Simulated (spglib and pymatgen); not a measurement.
This cell was written in a non-standard basis with a shifted origin.

```xyz
18
Lattice="-0.0088 -6.4379 3.9420 -4.0970 3.7812 -5.6612 1.7974 -7.7032 -0.7492" Properties=species:S:1:pos:R:3 pbc="T T T"
Fe    -0.6453    -4.5215    -1.6760
Fe    -3.5969    -1.9983    -2.1609
H     -0.2018    -7.0261    -2.3111
H     -2.1947    -2.8678    -0.1236
H     -0.9021    -4.9099     1.4629
H     -1.0889    -2.0170    -1.0409
O      0.1190    -4.5764     0.1847
O     -1.8125    -2.7335    -1.0581
O      0.2614    -7.5450     2.5648
O     -2.4579    -1.2841    -3.5482
O      0.7434    -9.8043     1.5996
O      0.5218    -6.3096    -2.2939
O      1.1673    -7.7590     0.1962
O     -2.0429    -5.6767    -1.0095
O     -1.5608    -7.9359    -1.9747
O     -1.4097    -4.4667    -3.5366
P     -2.5035    -0.7005    -4.9675
P     -2.8842    -4.5614    -4.0456
```

**Question.** Find the space group, the conventional cell and the occupied Wyckoff positions.

**Answer.** Monoclinic, point group 2/m, Pearson symbol mS36; the primitive cell holds 18 atoms. Sites, in one of the equivalent choices of origin:

Space group C2/c (No. 15); a = 6.7617 Å, b = 7.8590 Å, c = 7.5489 Å, α = 90.00°, β = 113.96°, γ = 90.00°

```csv
atom,site,symmetry,x,y,z
Fe,4d,-1,0.2500,0.2500,0.5000
H,8f,1,0.0935,0.4584,0.2041
P,4e,2,0.0000,0.0818,0.7500
O,8f,1,0.2053,0.0319,0.3490
O,8f,1,0.0356,0.1938,0.5988
O,4e,2,0.0000,0.3842,0.2500
```

The structure is the DFT-relaxed one (GGA, GGA+U or r2SCAN) of Materials Project entry mp-1188668. Worked out with spglib and pymatgen to 0.01 Å.
